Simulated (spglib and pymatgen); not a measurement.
Space group P4/mmm (No. 123); a = 3.996 Å, b = 3.996 Å, c = 7.160 Å, α = 90.00°, β = 90.00°, γ = 90.00°

| atom | site | symmetry | x | y | z |
|---|---|---|---|---|---|
| Sn | 1a | 4/mmm | 0.0000 | 0.0000 | 0.0000 |
| P | 1d | 4/mmm | 0.5000 | 0.5000 | 0.5000 |
| Pt | 1c | 4/mmm | 0.5000 | 0.5000 | 0.0000 |
| Pt | 4i | 2mm. | 0.0000 | 0.5000 | 0.2997 |

All Pt atoms are moved by 0.15 Å along [100], the rest is kept.

Question: What space group results, and how do the sites split?

Answer: Orthorhombic, point group mm2 (order 4, from 16), Pearson symbol oP7. Geometry alone; nothing is said of energy. Sites in one of the equivalent settings:

Space group Pmm2 (No. 25); a = 3.9960 Å, b = 7.1602 Å, c = 3.9960 Å, α = 90.00°, β = 90.00°, γ = 90.00°

```
atom  site  symmetry       x       y       z
----  ----  --------  ------  ------  ------
Sn      1a       mm2  0.0000  0.0000  0.0000
P       1d       mm2  0.5000  0.5000  0.5000
Pt      1c       mm2  0.5000  0.0000  0.5375
Pt      2g       m..  0.0000  0.2997  0.5375
Pt      2h       m..  0.5000  0.2997  0.0375
```

Coordinates from mp-1078155 of the Materials Project (computed, not measured). Worked out with spglib and pymatgen to 0.01 Å.
